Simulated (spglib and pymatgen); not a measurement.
Film: La2MgVO6, R-3, hexagonal axes (No. 148), a = b = 5.6232 Å, c = 13.3991 Å, α = β = 90.00°, γ = 120.00°.

Substrate: GaAs, F-43m (No. 216), a = b = c = 5.7502 Å, α = β = γ = 90.00°; face (001).

Problem. How well do low-index faces of La2MgVO6 match GaAs (001)? Give a small common cell within about 3 % in length and 1 % in angle.

Solution. This is not unique; one that fits is lattice matching after Zur and McGill, cells up to 250 Å², about 3 % in length and 1 % in angle, strain as put on the film; geometry alone, chemistry at the interface ignored.

```json
[
 {"film face": "(001)", "film meshes": "3", "substrate meshes": "5", "area (Å²)": "82.7", "side 1 (Å)": "5.75", "side 2 (Å)": "14.66", "angle (°)": "78.7", "strain 1 (%)": "+2.3", "strain 2 (%)": "-1.5"},
 {"film face": "(100)", "film meshes": "3", "substrate meshes": "14", "area (Å²)": "231.5", "side 1 (Å)": "5.75", "side 2 (Å)": "40.25", "angle (°)": "90.0", "strain 1 (%)": "+2.3", "strain 2 (%)": "+0.1"},
 {"film face": "(110)", "film meshes": "none", "substrate meshes": "–", "area (Å²)": "–", "side 1 (Å)": "–", "side 2 (Å)": "–", "angle (°)": "–", "strain 1 (%)": "–", "strain 2 (%)": "–"},
 {"film face": "(012)", "film meshes": "5", "substrate meshes": "9", "area (Å²)": "148.8", "side 1 (Å)": "12.20", "side 2 (Å)": "12.20", "angle (°)": "90.0", "strain 1 (%)": "-1.6", "strain 2 (%)": "-2.6"}
]
```

GaAs: The structure is the DFT-relaxed one (GGA, GGA+U or r2SCAN) of Materials Project entry mp-2534.

Structure: Materials Project mp-1411395, relaxed with DFT. (spglib and pymatgen; tolerance 0.01 Å.)
